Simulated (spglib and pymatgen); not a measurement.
```
Co3H
1.0
    2.51669     0.00000     0.00000
   -1.25834     2.17952     0.00000
    0.00000     0.00000    12.10916
Co H
6 2
Cartesian
  0.00000   1.45301   1.07638
  1.25834   0.72651  11.03278
  1.25834   0.72651   7.13096
  0.00000   1.45301   4.97820
  0.00000   1.45301   9.08187
  1.25834   0.72651   3.02729
  0.00000   0.00000   0.00000
  0.00000   0.00000   6.05458
```

Problem. Give the reciprocal lattice vectors (with 2π) and the volume of the Brillouin zone.

Solution. rows in 1/Å:
```
2.4966  1.4414  0.0000
0.0000  2.8828  0.0000
0.0000  0.0000  0.5189
```

Zone volume 3.735 Å⁻³.

Problem. Reduce the Γ-centred 15×15×3 Monkhorst–Pack mesh by symmetry and time reversal: how many points are left?

Solution. 54 of 675.

Problem. Give a standard band path and its points in this reciprocal basis.

Solution. Several could match; the one computed here: the path of Hinuma et al. (seekpath, lattice type hP2): Γ–M, M–K, K–Γ, Γ–A, A–L, L–H, H–A, L–M, H–K.

```
point      k1      k2      k3
-----  ------  ------  ------
Γ      0.0000  0.0000  0.0000
M      0.5000  0.0000  0.0000
K      0.3333  0.3333  0.0000
A      0.0000  0.0000  0.5000
L      0.5000  0.0000  0.5000
H      0.3333  0.3333  0.5000
```

The structure is the DFT-relaxed one (GGA, GGA+U or r2SCAN) of Materials Project entry mp-1025425. By spglib and pymatgen, symprec 0.01 Å.
